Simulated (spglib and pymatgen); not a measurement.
Space group P2₁/m (No. 11); a = 6.628 Å, b = 10.193 Å, c = 11.954 Å, α = γ = 90.00°, β = 104.24°

```tsv
atom	site	symmetry	x	y	z
Al	2e	m	0.4809	0.2500	0.2801
As	4f	1	0.0518	0.5823	0.3304
As	2e	m	0.0270	0.7500	0.0519
S	4f	1	0.0732	0.0709	0.8624
S	2e	m	0.3161	0.7500	0.3253
S	2e	m	0.3674	0.7500	0.1675
S	2e	m	0.1175	0.2500	0.6049
Cl	2e	m	0.5170	0.2500	0.1061
Cl	2e	m	0.1547	0.2500	0.2781
Cl	4f	1	0.6205	0.0755	0.3720
```

Q: Expand the sites to the full conventional cell.

A: 26 atoms, in fractional coordinates:

```
atom       x       y       z
----  ------  ------  ------
Al    0.4809  0.2500  0.2801
Al    0.5191  0.7500  0.7199
As    0.0518  0.5823  0.3304
As    0.0518  0.9177  0.3304
As    0.9482  0.0823  0.6696
As    0.9482  0.4177  0.6696
As    0.0270  0.7500  0.0519
As    0.9730  0.2500  0.9481
S     0.0732  0.0709  0.8624
S     0.0732  0.4291  0.8624
S     0.9268  0.5709  0.1376
S     0.9268  0.9291  0.1376
S     0.3161  0.7500  0.3253
S     0.6839  0.2500  0.6747
S     0.3674  0.7500  0.1675
S     0.6326  0.2500  0.8325
S     0.1175  0.2500  0.6049
S     0.8825  0.7500  0.3951
Cl    0.4830  0.7500  0.8939
Cl    0.5170  0.2500  0.1061
Cl    0.1547  0.2500  0.2781
Cl    0.8453  0.7500  0.7219
Cl    0.3795  0.5755  0.6280
Cl    0.3795  0.9245  0.6280
Cl    0.6205  0.0755  0.3720
Cl    0.6205  0.4245  0.3720
```

The structure is the DFT-relaxed one (GGA, GGA+U or r2SCAN) of Materials Project entry mp-558360. (spglib and pymatgen; tolerance 0.01 Å.)
